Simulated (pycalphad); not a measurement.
Computed with pycalphad from the COST 507 light-alloy database (1999), at 1 atm. The database dates from 1999; later assessments differ in places, in temperatures and in the compounds included.

Molar enthalpy of Sn-64.4Al (at.%) in equilibrium (SER reference):

```csv
T (K),H (kJ/mol),phases
1600,52.00,LIQUID
1520,49.55,LIQUID
1440,47.11,LIQUID
1360,44.66,LIQUID
1280,42.21,LIQUID
1200,39.77,LIQUID
1120,37.32,LIQUID
1040,34.88,LIQUID
960,32.43,LIQUID
920,31.21,LIQUID
880,30.00,LIQUID
800,20.28,LIQUID + FCC_A1
720,15.91,FCC_A1 + LIQUID
640,12.69,FCC_A1 + LIQUID
560,9.96,FCC_A1 + LIQUID
480,4.92,FCC_A1 + BCT_A5
440,3.78,FCC_A1 + BCT_A5
400,2.68,FCC_A1 + BCT_A5
```

Cooling from 880 K to 480 K, across the freezing range, releases 25.1 kJ/mol, or 421 J/g. The slope is 30 J/(mol K) in the liquid and 28 J/(mol K) just below the solidus, where it includes any heat of precipitation. Liquidus 860 K, solidus 502 K. Changes were sought between steps of 40 K, so a narrower field can be missed.

FCC_A1 is fcc; BCT_A5 is bct (Sn).
